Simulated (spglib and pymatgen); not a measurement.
Simulated powder pattern, Cu Kα1, λ = 1.54056 Å (kinematic, ideal powder, no thermal factors, no anomalous dispersion; the 14 strongest lines at most, above 1 %, up to 2θ = 90°):

```json
[
 {"2θ (°)": "25.63", "I/Imax (%)": "41"},
 {"2θ (°)": "26.35", "I/Imax (%)": "29"},
 {"2θ (°)": "29.37", "I/Imax (%)": "100"},
 {"2θ (°)": "42.86", "I/Imax (%)": "5.7"},
 {"2θ (°)": "46.50", "I/Imax (%)": "60"},
 {"2θ (°)": "47.57", "I/Imax (%)": "73"},
 {"2θ (°)": "53.85", "I/Imax (%)": "37"},
 {"2θ (°)": "55.96", "I/Imax (%)": "19"},
 {"2θ (°)": "68.72", "I/Imax (%)": "17"},
 {"2θ (°)": "72.87", "I/Imax (%)": "13"},
 {"2θ (°)": "73.68", "I/Imax (%)": "7.2"},
 {"2θ (°)": "75.63", "I/Imax (%)": "17"},
 {"2θ (°)": "86.27", "I/Imax (%)": "6.3"},
 {"2θ (°)": "87.06", "I/Imax (%)": "16"}
]
```

**Question.** To which candidate does the pattern belong?
(A) CrF4, P4₂/mnm (No. 136), a = b = 8.0564 Å, c = 3.7861 Å, α = β = γ = 90.00°
(B) YB4, P4/mbm (No. 127), a = b = 7.1041 Å, c = 4.0190 Å, α = β = γ = 90.00°
(C) Y3Al2, P4₂/mnm (No. 136), a = b = 8.2363 Å, c = 7.6781 Å, α = β = γ = 90.00°
(D) YF3, P-3c1 (No. 165), a = b = 6.7593 Å, c = 6.9443 Å, α = β = 90.00°, γ = 120.00°

**Answer.** D, YF3, P-3c1 (No. 165), a = b = 6.7593 Å, c = 6.9443 Å, α = β = 90.00°, γ = 120.00°

Other candidates: YB4, DFT-relaxed, Materials Project mp-637; Y3Al2, DFT-relaxed, Materials Project mp-16723; CrF4, DFT-relaxed, Materials Project mp-20488.

Structure: Materials Project mp-1191736, relaxed with DFT. (spglib and pymatgen; tolerance 0.01 Å.)
